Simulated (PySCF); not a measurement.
Gas-phase reaction: SnCl₄ + SnH₄ = 2 SnHCl + 2 HCl

Computed with PySCF and rigid-rotor harmonic-oscillator thermochemistry at 1 bar. † marks an energy on the PBE0/def2-TZVP geometry and frequencies; other levels use their own. All species are closed-shell singlets. B3LYP is the form with VWN-RPA correlation. Sn: scalar-relativistic def2 core potential, no spin-orbit coupling. SnHCl: computed as isolated molecules; such fragments, hydroxides, amides, oligomers or adducts are transient or little studied in the gas.

PBE/def2-SVP gives ΔH°(298 K) = 181 kJ.

Q: What do B3LYP/def2-TZVP†, PBE0/def2-SVP†, ωB97X-V/def2-TZVP† give?

A: B3LYP/def2-TZVP†: 144 kJ; PBE0/def2-SVP†: 198 kJ; ωB97X-V/def2-TZVP†: 226 kJ. For scale, ΔH°(298 K) is 181 kJ at this level, 208 kJ at ωB97M-V/def2-TZVP†, and runs from -44 to 237 kJ over the 18 levels computed († marks an energy on the PBE0/def2-TZVP geometry).
